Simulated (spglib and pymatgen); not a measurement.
```
CELL_PARAMETERS angstrom
      1.53259    -4.96927     0.00000
      1.53259     4.96927     0.00000
      0.00000     0.00000     7.83195
ATOMIC_POSITIONS crystal
  V  0.95823 0.04177 0.75000
  V  0.04177 0.95823 0.25000
  V  0.63020 0.36980 0.95163
  V  0.36980 0.63020 0.04837
  V  0.36980 0.63020 0.45163
  V  0.63020 0.36980 0.54837
  Ge 0.25591 0.74409 0.75000
  Ge 0.74409 0.25591 0.25000
  C  0.00000 0.00000 0.00000
  C  0.00000 0.00000 0.50000
```

Question: Compute the reciprocal basis b1, b2, b3 (a_i·b_j = 2π δ_ij).

Answer: rows in 1/Å:
```
 2.0499  -0.6322   0.0000
 2.0499   0.6322   0.0000
 0.0000   0.0000   0.8023
```

Zone volume 2.079 Å⁻³.

Question: How many irreducible k-points remain of a Γ-centred 8×8×4 mesh, with time reversal?

Answer: 63 of 256.

Structure: Materials Project mp-1079313, relaxed with DFT. Analysis: spglib and pymatgen, 0.01 Å.
